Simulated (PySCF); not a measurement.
Gas-phase reaction: 4 SbH3 + 3 C4H8 (cis-2-butene) ⇌ 4 Sb(CH3)3

Method: PySCF energies (xtb for GFN2) plus ideal-gas RRHO corrections (1 bar). S°(298 K) at PBE0/def2-TZVP differs from the NASA 1993 table for C4H8 (cis-2-butene) (-6 J/mol/K); whether the harmonic model or the table's entry is off was not settled. † marks an energy on the PBE0/def2-TZVP geometry and frequencies; other levels use their own. MP2 freezes the core. All species are closed-shell singlets. B3LYP is the form with VWN-RPA correlation. Sb: scalar-relativistic def2 core potential, no spin-orbit coupling. MP2 isn't extrapolated to the basis-set limit; its ΔH°(298 K) is -327.1 kJ in def2-SVP and -514.9 kJ in def2-TZVPP. The harmonic model lacks anharmonicity and excited electronic states, which grow with temperature; levels with a mode under 35 cm⁻¹ are left out. Internal rotation in C4H8 (cis-2-butene) is treated as a harmonic vibration of one conformer, which makes the entropy rough. Soft modes under 120 cm⁻¹ make the harmonic entropy rough for Sb(CH3)3.

| level | ΔE electronic, kJ | ΔH°(298 K), kJ | ΔS°(298 K), J/K | ΔG°(1800 K), kJ |
|---|---|---|---|---|
| B3LYP/def2-TZVP† | -411 | -324 | -387 | 297 |
| BLYP/def2-TZVP† | -387 | -300 | -387 | 322 |
| GFN2-xTB | -308 | -198 | -389 | 445 |
| M06-2X/def2-TZVP† | -557 | -470 | -387 | 152 |
| MP2/def2-SVP† | -414 | -327 | -387 | 294 |
| PBE0/def2-SVP† | -397 | -310 | -387 | 312 |
| PBE0/def2-TZVP | -481 | -395 | -387 | 227 |
| r2SCAN/def2-TZVP† | -503 | -416 | -387 | 205 |
| ωB97M-V/def2-TZVP† | -495 | -408 | -387 | 214 |
| ωB97X-V/def2-TZVP† | -503 | -416 | -387 | 205 |
ΔH° is lowest at M06-2X/def2-TZVP† and highest at GFN2-xTB. No reference value is set beside these.
